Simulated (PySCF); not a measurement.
Gas-phase reaction: 2 NO + C2H2 (acetylene) = 2 HNCO

Method: PySCF energies plus ideal-gas RRHO corrections (1 bar). 'Table' is the NASA 1993 thermochemical table (part measured, part estimated). After a fit of one offset per element over all species, the range-separated, M06-2X, PBE0/def2-QZVP and CCSD(T)/def2-TZVPP enthalpies, where run, lie to one side of the table for HNCO (-25 kJ/mol): a fault of the table's entry, another state or a shared error of the levels is possible; this was not checked at source. † marks an energy on the PBE0/def2-TZVP geometry and frequencies; other levels use their own. 6-31G* has spherical d functions here. Open shells (unrestricted): NO (multiplicity 2); the rest are closed-shell singlets. Spin-orbit splitting is ignored; it lowers the true energy and changes the entropy of NO. For this reaction the table lies outside the span of B3LYP, CCSD(T), M06-2X, MP2, PBE0, r2SCAN, ωB97M-V, ωB97X-V in their largest bases here; which side is off was not settled. The table's entry may be an old estimate for HNCO (not checked at source).

PBE0/def2-SVP† gives ΔH°(298 K) = -698.8 kJ.

Q: What does HF/6-31G* give, and where does the table lie?

A: HF/6-31G*: -541.8 kJ. Table: -614.1 kJ.
